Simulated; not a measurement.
## Unnamed-code run on LiMg6Cr (Amm2, 8 atoms in the cell): self-consistent single point

Computed with LDA (PW92), default PAW files made with PBE (plane waves; the unnamed code).

Input:

Input for the unnamed code:
```yaml
# LiMg6Cr
crystal:
  lattice:
    - [5.017400, 0.000000, 0.000000]
    - [0.000000, 3.153040, 5.359730]
    - [0.000000, -3.153040, 5.359730]
  atoms:
    - { symbol: Li, position: [0.500000, 0.833910, 0.833910] }
    - { symbol: Mg, position: [0.500000, 0.834050, 0.332370] }
    - { symbol: Mg, position: [0.500000, 0.332370, 0.834050] }
    - { symbol: Mg, position: [0.000000, 0.659020, 0.167720] }
    - { symbol: Mg, position: [0.000000, 0.167720, 0.659020] }
    - { symbol: Mg, position: [0.000000, 0.668300, 0.668300] }
    - { symbol: Mg, position: [0.000000, 0.171080, 0.171080] }
    - { symbol: Cr, position: [0.500000, 0.333560, 0.333560], spin: 3.0 }
kpoints:
  mp_grid:
    grid: [5, 4, 4]
hamiltonian:
  xc: lda
  pseudopotentials:
    kind: paw
magnetization:
  spin_polarized: true
scf:
  occupations:
    method: fermi_dirac
    width: 0.0073 Ry
output:
  forces: true
  eigenvalues: true
  stress: true
```

Output (repeated stretches shortened):

```
WARN basis.ecutwfc = 420 eV, the default
WARN dft: RAYON_NUM_THREADS=1 ignored (pool sized by the plan → 1); use --threads N
Pseudopotentials: kind: paw
Pseudopotential: Li, paw, valence charge 3
Pseudopotential: Mg, paw, valence charge 10
Pseudopotential: Cr, paw, valence charge 14
Crystal: 8 atoms, lattice volume = 169.583 Å³
Basis set: ecut = 420 eV, 3347 PW (Γ)
Bands: 48, of which v1, the nominal top of the filled ones, is band 39 counted from 1 (38 counted from 0)
Symmetry: 4 space group operations
Space group: Amm2 (ITA 38), of the structure as read, at distance tolerance 5.5e-5 Å
Magnetic group: BNS 38.187 (UNI 285), of the structure as read, at distance tolerance 5.5e-5 Å
k-points: 21 of 80 (time reversal used)
PAW frozen core: Mg, regenerated for the run's functional, and the local potential with it
PAW frozen core: Cr, regenerated for the run's functional, and the local potential with it
Initial density: superposition of atomic densities (chi_scale 0.1, normalization cell)
Starting moments: Σ|m| = 3 μB on 1 of 8 sites
Initial wavefunctions: pseudopotential atomic-orbital guess
Eigensolver: davidson
Functional: x = slater, c = lda
SCF iter   1: F=—  HF=-14932.912103 eV  |F-HF|=—  |Δ(HF+E_count)|=         —  Δρ=2.99e-2 (↑1.44e-2 ↓2.99e-2)  dr2=3.61e0  dr2_m=1.72e-1  M=3.559 μB ∫|m|=3.902 μB  β_m=0.30  ethr=3.10e-3  ⟨swp⟩=9.4  Hψ=8430  notcnv=0
Mixer restart at iter 1: flushing history
all-band conjugate gradients solve this SCF's bands
preconditioner: auto → Kerker (q_TF=auto, 2.392 Å⁻¹)
spin=Collinear: Kerker preconditioning applied to the charge; magnetization (m = ρ↑ − ρ↓) channel mixes plain (no charge-response kernel on spin).
SCF iter   2: F=—  HF=-14932.814860 eV  |F-HF|=—  |Δ(HF+E_count)|=   9.72e-2  Δρ=2.33e-2 (↑1.54e-2 ↓2.33e-2)  dr2=9.00e-1  dr2_m=4.94e-1  M=3.840 μB ∫|m|=4.219 μB  β_m=0.45  ethr=3.10e-3  ⟨swp⟩=2.6  Hψ=3607  notcnv=0  defer=11
SCF iter   3: F=—  HF=-14932.651154 eV  |F-HF|=—  |Δ(HF+E_count)|=   1.64e-1  Δρ=1.36e-2 (↑1.29e-2 ↓1.36e-2)  dr2=3.45e-1  dr2_m=2.38e-1  M=3.953 μB ∫|m|=4.379 μB  β_m=0.73  ethr=1.17e-3  ⟨swp⟩=2.1  Hψ=2513  notcnv=0  defer=12
SCF iter   4: F=—  HF=-14932.520692 eV  |F-HF|=—  |Δ(HF+E_count)|=   1.30e-1  Δρ=3.11e-3 (↑3.11e-3 ↓1.55e-3)  dr2=3.91e-2  dr2_m=5.39e-3  M=4.042 μB ∫|m|=4.523 μB  β_m=0.86  ethr=4.48e-4  ⟨swp⟩=2.1  Hψ=2875  notcnv=0  defer=12
SCF iter   5: F=—  HF=-14932.509474 eV  |F-HF|=—  |Δ(HF+E_count)|=   1.12e-2  Δρ=1.04e-3 (↑1.04e-3 ↓4.53e-4)  dr2=4.19e-3  dr2_m=2.17e-4  M=4.038 μB ∫|m|=4.523 μB  β_m=0.87  ethr=5.08e-5  ⟨swp⟩=2.1  Hψ=2786  notcnv=0  defer=13
SCF iter   6: F=—  HF=-14932.509222 eV  |F-HF|=—  |Δ(HF+E_count)|=   2.52e-4  Δρ=8.72e-4 (↑8.72e-4 ↓1.31e-4)  dr2=1.88e-3  dr2_m=2.68e-4  M=4.040 μB ∫|m|=4.526 μB  β_m=0.93  ethr=5.45e-6  ⟨swp⟩=2.0  Hψ=2328  notcnv=0  defer=13
SCF iter   7: F=—  HF=-14932.509077 eV  |F-HF|=—  |Δ(HF+E_count)|=   1.46e-4  Δρ=1.06e-4 (↑1.06e-4 ↓6.28e-5)  dr2=4.15e-5  dr2_m=8.42e-6  M=4.044 μB ∫|m|=4.531 μB  β_m=0.97  ethr=2.44e-6  ⟨swp⟩=2.0  Hψ=2284  notcnv=0  defer=13
SCF iter   8: F=—  HF=-14932.509071 eV  |F-HF|=—  |Δ(HF+E_count)|=   6.36e-6  Δρ=1.21e-4 (↑1.21e-4 ↓1.98e-5)  dr2=4.08e-5  dr2_m=4.35e-6  M=4.045 μB ∫|m|=4.532 μB  β_m=0.98  ethr=5.40e-8  ⟨swp⟩=2.0  Hψ=3052  notcnv=0  defer=13
SCF iter   9: F=—  HF=-14932.509073 eV  |F-HF|=—  |Δ(HF+E_count)|=   2.29e-6  Δρ=5.92e-5 (↑5.92e-5 ↓9.20e-6)  dr2=9.62e-6  dr2_m=1.05e-6  M=4.044 μB ∫|m|=4.532 μB  β_m=0.99  ethr=5.30e-8  ⟨swp⟩=1.7  Hψ=2172  notcnv=0  defer=13
SCF iter  10: F=—  HF=-14932.509072 eV  |F-HF|=—  |Δ(HF+E_count)|=   5.28e-7  Δρ=1.67e-6 (↑1.67e-6 ↓1.66e-6)  dr2=2.35e-8  dr2_m=7.30e-11  M=4.044 μB ∫|m|=4.531 μB  β_m=0.90  ethr=1.25e-8  ⟨swp⟩=2.0  Hψ=2290  notcnv=0  defer=13
SCF iter  11: F=—  HF=-14932.509072 eV  |F-HF|=—  |Δ(HF+E_count)|=   3.35e-9  Δρ=5.51e-6 (↑5.51e-6 ↓1.56e-6)  dr2=1.54e-7  dr2_m=6.55e-9  M=4.044 μB ∫|m|=4.531 μB  β_m=0.90  ethr=3.05e-11  ⟨swp⟩=2.0  Hψ=3715  notcnv=0  defer=13
SCF iter  12: F=-14932.509072 eV  HF=-14932.509072 eV  |F-HF|=1.63e-9  |Δ(HF+E_count)|=   1.46e-8  Δρ=5.75e-7 (↑5.75e-7 ↓2.19e-7)  dr2=1.72e-9  dr2_m=7.67e-11  M=4.044 μB ∫|m|=4.531 μB  ethr=3.05e-11  ⟨swp⟩=3.8  Hψ=5023  notcnv=0
SCF 1 converged in 12 iterations: F = -14932.509072 eV  dr2 = 1.72e-9
SCF converged after 12 iterations
Magnetization: 4.0438 μB (40.5219 up, 36.4781 down)
Absolute magnetization: 4.5327 μB (∫|ρ↑−ρ↓|, with the PAW one-centre terms)
Spin contamination: 0.4445 ħ² per cell (⟨S²⟩ above its minimum at these occupations)
Per-site moments (μB) at R_I (Å): [(-0.0013595869022561431, 1.2677305152810674), (-0.0191672345739097, 1.2786971745962), (-0.01916723457390995, 1.2786971745962), (-0.008838074425238542, 1.2474436835406397), (-0.008838074425238679, [...]
Free energy (F): -14932.509072 eV
Harris-Foulkes:  -14932.509072 eV  (|F-HF|=1.63e-9)
Internal energy: -14932.371594 eV  (E = F + TS)
E sigma→0 (E₀):  -14932.440333 eV
Entropy (-TS):   -0.137478 eV (-17.185 meV/atom)
Fermi energy:    5.675020 eV
--- Per-component energies (eV) ---
  E_band       = -2518.533802
  E_kinetic    = 813.384895
  E_local      = -11896.874550  (includes V_loc(G=0)·N_el)
  E_nonlocal   = 636.051982
  E_hartree    = 4383.122951
  E_xc         = -314.795619
  E_vxc        = -406.918921  (∫ρ·V_xc dr)
  E_paw        = -2791.782728  (= ΣΔE_a)
  E_vpaw       = -430.425070  (= ΣTr[D̂ρ^β])
  E_aug_tail   = 0.000366  (compensation charges beyond the density's cutoff)
  E_ewald      = -5762.746892
  E_core_change = 1.268001  (= ΣΔE_core)
  E_smearing   = -0.137478  (= −TS)
  E_closure    = -0.000000  (closes the sum)
  Σ components = -14932.509072   (vs F -14932.509072, Δ=0.00e0)
--- Forces (eV/Å), atoms counted from 1 ---
  atom   1  Li     0.00000000     0.00000000     0.02025256
  atom   2  Mg     0.00000000     0.00655777     0.00878341
  atom   3  Mg     0.00000000    -0.00655777     0.00878341
  atom   4  Mg    -0.00000000    -0.04374702    -0.05994484
  atom   5  Mg    -0.00000000     0.04374702    -0.05994484
  atom   6  Mg     0.00000000     0.00000000     0.01102407
  atom   7  Mg     0.00000000     0.00000000     0.05258245
  atom   8  Cr     0.00000000     0.00000000     0.01846386
  max |Σ_I F_I| component: 9.19e-8 eV/Å
--- Stress (GPa, compression-positive) ---
       -2.901313      -0.000000      -0.000000
       -0.000000      -1.924839      -0.000000
       -0.000000      -0.000000      -2.539255
  P = ⅓ Tr σ = -2.4551 GPa (-24.551 kbar)
  The stress holds the Pulay correction. Without it, at fixed plane waves, as pw.x and ABINIT print it: P = -2.4689 GPa
--- Band table (eV; the first three rows and the last of 42) ---
  k-point 0 ↑: bands = ["-69.5333", "-69.3601", "-69.3587", "-69.3560", "-69.3546", "-69.3501", "-66.2515", "-39.5048", "-37.9566", "-37.9500", "-37.9483", "-36.9624", "-36.9622", "-36.9593", "-36.8059", "-36.7984", "-36.7976", "-36.7965", [...]
  k-point 1 ↑: bands = ["-69.5333", "-69.3599", "-69.3589", "-69.3558", "-69.3548", "-69.3501", "-66.2515", "-39.5048", "-37.9566", "-37.9499", "-37.9483", "-36.9621", "-36.9617", "-36.9593", "-36.8034", "-36.7983", "-36.7973", "-36.7952", [...]
  k-point 2 ↑: bands = ["-69.5333", "-69.3595", "-69.3593", "-69.3555", "-69.3551", "-69.3501", "-66.2515", "-39.5048", "-37.9565", "-37.9498", "-37.9483", "-36.9620", "-36.9612", "-36.9593", "-36.7997", "-36.7981", "-36.7973", "-36.7951", [...]
  k-point 20 ↓: bands = ["-69.5325", "-69.3662", "-69.3650", "-69.3601", "-69.3588", "-69.3545", "-62.7250", "-39.5120", "-36.9610", "-36.9608", "-36.9595", "-36.8139", "-36.8079", "-36.8062", "-36.7998", "-36.7993", "-36.7979", "-36.7940", [...]
```

The run converged in 12 iterations.

The starting cell comes from a database of computed structures (which also holds hypothetical and non-ambient phases and stackings), without a prior relaxation at this level. With one magnetic atom in the cell only a parallel order is possible. The unnamed code's pressure includes its estimate of the finite-basis (Pulay) stress.

Cost on one core of a shared machine: roughly 50 s.
